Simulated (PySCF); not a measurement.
Gas-phase reaction: 3 CH3 ⇌ C3H4 (propyne) + 5 H

Computed with PySCF and rigid-rotor harmonic-oscillator thermochemistry at 1 bar. Table values come from the NASA 1993 polynomials. † marks an energy on the PBE0/def2-TZVP geometry and frequencies; other levels use their own. 6-31G* has spherical d functions here. Open shells (unrestricted): CH3 (multiplicity 2), H (multiplicity 2); the rest are closed-shell singlets. B3LYP is the form with VWN-RPA correlation. The harmonic model lacks anharmonicity and excited electronic states, which grow with temperature; levels with a mode under 35 cm⁻¹ are left out.

ΔH° and ΔS° at 298 K: table 834 kJ, 240 J/K; B3LYP/6-31G* 870 kJ, 235 J/K; BLYP/def2-TZVP† 839 kJ, 236 J/K; PBE/def2-SVP 776 kJ, 234 J/K; PBE/def2-TZVP† 796 kJ, 236 J/K.

### Question
With the heat capacities included, give log10 K at 800, 1000, 1400, 1600, 1800 K for each.

### Answer
```tsv
T (K)	table	B3LYP/6-31G*	BLYP/def2-TZVP†	PBE/def2-SVP	PBE/def2-TZVP†
800	-41.0	-43.6	-41.5	-37.5	-38.7
1000	-29.7	-31.9	-30.2	-27.0	-27.9
1400	-16.6	-18.3	-17.1	-14.9	-15.5
1600	-12.5	-14.0	-12.9	-11.0	-11.5
1800	-9.2	-10.6	-9.7	-8.0	-8.4
```
Ten kJ in ΔG° is worth 0.65 decades in K at 800 K and 0.29 at 1800 K. Holding ΔH° and ΔS° at their 298 K values would give -11.7 (table), -13.0 (B3LYP/6-31G*), -12.0 (BLYP/def2-TZVP†) at 1800 K.
